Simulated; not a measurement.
**Sensitivity of a calculation on TePt (P1, 8 atoms in the cell) to its settings**

```
CELL_PARAMETERS angstrom
      5.25990     0.00000     0.00000
      0.00000     5.25990     0.00000
      0.00000     0.00000     5.25990
ATOMIC_POSITIONS crystal
  Pt 0.13560 0.14335 0.13501
  Pt 0.63917 0.35828 0.86425
  Pt 0.86077 0.63665 0.36293
  Pt 0.36117 0.86163 0.63584
  Te 0.84547 0.84657 0.84582
  Te 0.33764 0.65921 0.15856
  Te 0.16189 0.34351 0.65471
  Te 0.65829 0.15079 0.34289
```

Base run A: PBE, self-consistent single point.

Its settings: basis.ecutwfc = 420 eV; kpoints.mp_grid.grid = 4 4 4; hamiltonian.xc = pbe; hamiltonian.pseudopotentials = {kind: paw} (the program's default PAW files); scf.occupations.method = fermi_dirac; scf.occupations.width = 0.1 eV.

The starting cell was generated: these elements placed on a structure prototype, without a prior relaxation; it need not be a known phase or ordering of this composition. Its atoms were displaced at random. Spin polarisation is off. In the base run, with a pressure of about 27 GPa the cell is away from its equilibrium volume at this level. In the base run, forces exceed 1 eV/Å. The program's pressure includes its estimate of the finite-basis (Pulay) stress.

ΔF is the free energy per atom less that of run A. A dash stands where there is no value to compare (another energy zero or no entropy term, no result, no spin, no clean gap, or a mesh too coarse for one). Absolute energies have different zeros for different potentials, functionals, Hubbard and dispersion terms and are not compared across them.

Runs:
- B: kpoints.mp_grid.grid: 4 4 4 → 3 3 3
- C: scf.convergence.dr2_threshold: default (1e-07 eV) → 1e-06 eV
- D: scf.occupations.method: fermi_dirac → tetrahedron; scf.occupations.width: 0.1 eV → default
- E: hamiltonian.xc: pbe → pbesol; hamiltonian.dispersion: default → d3bj [PBEsol-D3BJ]
- F: 1 x 1 x 2 supercell, mesh divided to match; kpoints.mp_grid.grid: 4 4 4 → 4 4 2
- G: scf.mixing.preconditioner: default (the program chose Kerker) → kerker
- H: scf.mixing.algorithm: default (the program chose MSR1) → anderson; scf.mixing.beta: default → 0.05

| run | ΔF (meV/atom) | pressure (GPa) | largest force (eV/Å) | k-points | valence electrons |
|---|---|---|---|---|---|
| A | 0.00 | 26.74 | 1.501 | 36 | 136 |
| B | -3.3 | 26.89 | 1.582 | 14 | 136 |
| C | 0.00 | 26.74 | 1.501 | 36 | 136 |
| D | 11.9 | 27.04 | 1.521 | 36 | 136 |
| E | – | 13.50 | 1.428 | 36 | 136 |
| F | 0.00 | 26.74 | 1.501 | 20 | 272 |
| G | 0.00 | 26.74 | 1.501 | 36 | 136 |
| H | 0.00 | 26.74 | 1.501 | 36 | 136 |

Run G against A: The free energy stays essentially unchanged (within 1 meV/atom), the pressure stays at 26.74 GPa and the largest force stays at 1.501 eV/Å.

Run E against A: The pressure goes from 26.74 to 13.50 GPa and the largest force goes from 1.501 to 1.428 eV/Å.

Keys are those of the program.
